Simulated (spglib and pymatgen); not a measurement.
Gd2AlGe6 in C2/m

Space group C2/m (No. 12); a = 8.386 Å, b = 8.648 Å, c = 10.577 Å, α = 90.00°, β = 101.63°, γ = 90.00°

| atom | site | symmetry | x | y | z |
|---|---|---|---|---|---|
| Gd | 8j | 1 | 0.0861 | 0.2481 | 0.3385 |
| Al | 4i | m | 0.3000 | 0.5000 | 0.1974 |
| Ge | 4i | m | 0.1471 | 0.0000 | 0.5607 |
| Ge | 4i | m | 0.3613 | 0.0000 | 0.4149 |
| Ge | 8j | 1 | 0.2800 | 0.2145 | 0.1174 |
| Ge | 4i | m | 0.0692 | 0.0000 | 0.1174 |
| Ge | 4i | m | 0.4906 | 0.0000 | 0.1177 |

**Question.** How many optical modes are there at Γ, of which symmetry, and which show in IR and Raman spectra?

**Answer.** Point group 2/m, 18 atoms in the primitive cell, 54 modes. Γ = 16Ag + 11Bg + 11Au + 16Bu. Acoustic: Au + 2Bu. IR active: 10Au + 14Bu. Raman active: 16Ag + 11Bg. Silent: none. (Labels as in phonopy's character tables, standard setting.)

Coordinates from mp-1190055 of the Materials Project (computed, not measured). By spglib and pymatgen, symprec 0.01 Å.
